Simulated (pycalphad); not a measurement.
CALPHAD calculation (pycalphad, COST 507 light-alloy database (1999)), 1 atm. The data set is of 1999 and partly superseded. Amounts are mole fractions of atoms.

Q: Compare equilibrium and Scheil-Gulliver solidification of Al-0.47Zn-7.22Sn (at.%).

A: Both start at the liquidus, 896 K. In full equilibrium the last liquid goes at 499 K (range 397 K), and at 460 K the alloy holds fcc + bct (Sn). With no diffusion in the solid (Scheil-Gulliver, steps of 2 K) the liquid lasts to an invariant point at 471 K (range 425 K), where the last 0.02 of it freezes; the solid then holds fcc 0.93, bct (Sn) 0.07, hcp (Zn) under 0.01.

| last step ahead of the change, T (K) | liquid left there | liquid composition there (at.%) | solids forming below it |
|---|---|---|---|
| 896 | 1.00 | 0.47 Zn, 7.2 Sn | fcc |
| 496 | 0.07 | 3.0 Zn, 95.3 Sn | bct (Sn) + fcc |
| 471 | 0.02 | 13.4 Zn, 85.4 Sn | bct (Sn) + fcc + hcp (Zn) |
Solids once formed stay as they are in this model, so peritectic reactions do not proceed; the changes are located to one step.
